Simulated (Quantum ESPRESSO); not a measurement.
# Quadrupole interaction in CsCaIBr2 (changed cell)

```
CELL_PARAMETERS angstrom
      5.74350     0.00000     0.00000
      0.00000     6.33848     0.00000
      0.00000     0.00000     5.74350
ATOMIC_POSITIONS crystal
  Cs 0.00000 0.00000 0.00000
  Ca 0.50000 0.50000 0.50000
  I  0.50000 0.00000 0.50000
  Br 0.00000 0.50000 0.50000
  Br 0.50000 0.50000 0.00000
```
The cell was made here from a computed Materials Project entry: one of 3 Br replaced by I, cell and atoms relaxed (PBE without dispersion, pw.x of a modified build of Quantum ESPRESSO, symmetry kept). The parent is CsCaBr3 in Pm-3m; whether this form has been observed was not checked. The swapped cell is a model, not a known phase. Stability against distortions was not tested.

Convention: |Vzz| is the largest principal value, η_Q = (Vxx − Vyy)/Vzz, |C_Q| = |eQVzz/h|. Cores are frozen. Against all-electron runs on small test molecules, this scheme's |Vzz| missed by −5 % on Br. Cs, Ca, I had no test against all-electron runs. Spin–orbit coupling is left out, a limit on Cs, I. Static lattice: thermal averaging is not included.

Quadrupole moments taken as inputs (sizes, barn, from the tables of PySCF and pymatgen): ¹³³Cs 0.00343, ⁴³Ca 0.0408, ¹²⁷I 0.696, ⁷⁹Br 0.313.

Question: What do the calculations give at each independent site (field gradients by PBE PAW (JTH datasets; density from pw.x of Quantum ESPRESSO, gradients reconstructed from it by a script), 20 Ha, k-mesh 4×4×4 through Γ)?

Answer: 
```
site             site symmetry  Vzz (10²¹ V/m²)   η_Q    ∣C_Q∣ (MHz)
---------------  -------------  ---------------  ----  -------------
Cs (atom 1)              4/mmm             1.13  0.00  0.094 (¹³³Cs)
Ca (atom 2)              4/mmm             1.64  0.00    1.62 (⁴³Ca)
I (atom 3)               4/mmm            15.27  0.00     257 (¹²⁷I)
Br (atoms 4, 5)            mmm            10.77  0.28    81.5 (⁷⁹Br)
```
